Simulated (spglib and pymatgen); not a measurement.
Simulated powder pattern, Cu Kα, λ = 1.54184 Å (kinematic, ideal powder, no thermal factors, no anomalous dispersion; the 14 strongest lines at most, above 1 %, up to 2θ = 90°):

```json
[
 {"2θ (°)": "26.26", "I/Imax (%)": "84"},
 {"2θ (°)": "27.67", "I/Imax (%)": "32"},
 {"2θ (°)": "31.06", "I/Imax (%)": "76"},
 {"2θ (°)": "31.08", "I/Imax (%)": "40"},
 {"2θ (°)": "34.63", "I/Imax (%)": "28"},
 {"2θ (°)": "38.29", "I/Imax (%)": "28"},
 {"2θ (°)": "38.52", "I/Imax (%)": "40"},
 {"2θ (°)": "41.12", "I/Imax (%)": "100"},
 {"2θ (°)": "41.13", "I/Imax (%)": "52"},
 {"2θ (°)": "43.98", "I/Imax (%)": "42"},
 {"2θ (°)": "47.03", "I/Imax (%)": "45"},
 {"2θ (°)": "54.05", "I/Imax (%)": "27"},
 {"2θ (°)": "63.66", "I/Imax (%)": "19"},
 {"2θ (°)": "68.96", "I/Imax (%)": "17"}
]
```

Q: Which structure gives this pattern?
A. YMnO3, Pnma (No. 62), a = 5.8895 Å, b = 7.4955 Å, c = 5.3362 Å, α = β = γ = 90.00°
B. Y3MnB7, Cmcm (No. 63), a = 3.4421 Å, b = 15.7521 Å, c = 9.3254 Å, α = β = γ = 90.00°
C. YMnB4, Pbam (No. 55), a = 5.9471 Å, b = 11.5109 Å, c = 3.3932 Å, α = β = γ = 90.00°
D. Y2Mn5Co12, R-3m, hexagonal axes (No. 166), a = b = 8.2718 Å, c = 12.0674 Å, α = β = 90.00°, γ = 120.00°

A: C, YMnB4, Pbam (No. 55), a = 5.9471 Å, b = 11.5109 Å, c = 3.3932 Å, α = β = γ = 90.00°

Other candidates: Y2Mn5Co12, DFT-relaxed, Materials Project mp-1188794; Y3MnB7, DFT-relaxed, Materials Project mp-1192224; YMnO3, DFT-relaxed, Materials Project mp-20699.

The structure is the DFT-relaxed one (GGA, GGA+U or r2SCAN) of Materials Project entry mp-1191988. (spglib and pymatgen; tolerance 0.01 Å.)
